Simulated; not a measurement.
Input:

Input for the program:
```yaml
crystal:
  periodic: [false, false, false]
  atoms:
    - {symbol: Si, position_ang: [-0.03950821, -0.02775923, 0.78426680]}
    - {symbol: Cl, position_ang: [-0.03378693, 1.89365003, -0.22588765]}
    - {symbol: Cl, position_ang: [1.66548023, -0.89563198, -0.24109851]}
    - {symbol: Cl, position_ang: [-1.59623679, -0.96865360, -0.40000303]}
basis:
  gaussian:
    orbitals: def2-TZVP
hamiltonian:
  xc: b3lyp
  dispersion: d3bj
total_charge: -1
relax: {f_tol: 0.002, max_steps: 150}
```

Which total energy does the run end on?

-1670.42751 Eh (B3LYP-D3(BJ)/def2-TZVP). The basis has 148 functions. The run takes about 30 core-seconds (a rough figure).

It need not be the lowest isomer of its formula. Whether it binds its extra electron was not tested at this geometry.
